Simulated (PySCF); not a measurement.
Gas-phase reaction: SiH₂(NH₂)₂ + 5 SiH₂ ⇌ 2 H₂SiNH + i-Si₄H₁₀

Energies from PySCF, thermal terms from the rigid-rotor harmonic-oscillator model, ideal gas at 1 bar. † marks an energy on the PBE0/def2-TZVP geometry and frequencies; other levels use their own. 6-31G* has spherical d functions here. All species are closed-shell singlets. B3LYP is the form with VWN-RPA correlation. No R ln 2 is added for the mirror-image form of SiH₂(NH₂)₂. SiH₂(NH₂)₂, H₂SiNH: computed as isolated molecules; such fragments, hydroxides, amides, oligomers or adducts are transient or little studied in the gas. The harmonic model lacks anharmonicity and excited electronic states, which grow with temperature; levels with a mode under 35 cm⁻¹ are left out. Internal rotation in SiH₂(NH₂)₂, i-Si₄H₁₀ is treated as a harmonic vibration of one conformer, which makes the entropy rough.

ΔH° and ΔS° at 298 K: B3LYP/6-31G* -680 kJ, -425 J/K; HF/6-31G* -552 kJ, -431 J/K; PBE/def2-TZVP† -771 kJ, -427 J/K; PBE0/def2-TZVP -761 kJ, -427 J/K; ωB97M-V/def2-TZVP† -679 kJ, -427 J/K.

**Question.** With the heat capacities included, give log10 K (1 bar) at 500, 1200, 1400, 1800, 2000 K from B3LYP/6-31G*, HF/6-31G*, PBE/def2-TZVP†, PBE0/def2-TZVP, ωB97M-V/def2-TZVP†.

**Answer.** 
| T (K) | B3LYP/6-31G* | HF/6-31G* | PBE/def2-TZVP† | PBE0/def2-TZVP | ωB97M-V/def2-TZVP† |
|---|---|---|---|---|---|
| 500 | 48.9 | 35.2 | 58.3 | 57.2 | 48.7 |
| 1200 | 8.2 | 2.2 | 12.1 | 11.6 | 8.1 |
| 1400 | 4.2 | -1.1 | 7.5 | 7.1 | 4.1 |
| 1800 | -1.0 | -5.3 | 1.5 | 1.2 | -1.1 |
| 2000 | -2.8 | -6.7 | -0.5 | -0.8 | -2.9 |
